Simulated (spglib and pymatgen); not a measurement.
Space group P2₁/c (No. 14); a = 5.270 Å, b = 12.444 Å, c = 6.734 Å, α = 90.00°, β = 113.15°, γ = 90.00°

```json
[
 {"atom": "Dy", "site": "4e", "symmetry": "1", "x": "0.6389", "y": "0.4487", "z": "0.3001"},
 {"atom": "Mo", "site": "4e", "symmetry": "1", "x": "0.0789", "y": "0.6433", "z": "0.1304"},
 {"atom": "O", "site": "4e", "symmetry": "1", "x": "0.0037", "y": "0.5689", "z": "0.3376"},
 {"atom": "O", "site": "4e", "symmetry": "1", "x": "0.1931", "y": "0.7774", "z": "0.2052"},
 {"atom": "O", "site": "4e", "symmetry": "1", "x": "0.3089", "y": "0.5652", "z": "0.0383"},
 {"atom": "O", "site": "4e", "symmetry": "1", "x": "0.2383", "y": "0.3471", "z": "0.0928"},
 {"atom": "F", "site": "4e", "symmetry": "1", "x": "0.4549", "y": "0.0976", "z": "0.0360"}
]
```

**Question.** Decompose the zone-centre vibrations into irreducible representations and say which are IR or Raman active.

**Answer.** Point group 2/m, 28 atoms in the primitive cell, 84 modes. Γ = 21Ag + 21Bg + 21Au + 21Bu. Acoustic: Au + 2Bu. IR active: 20Au + 19Bu. Raman active: 21Ag + 21Bg. Silent: none. (Labels as in phonopy's character tables, standard setting.)

The structure is the DFT-relaxed one (GGA, GGA+U or r2SCAN) of Materials Project entry mp-554213. By spglib and pymatgen, symprec 0.01 Å.
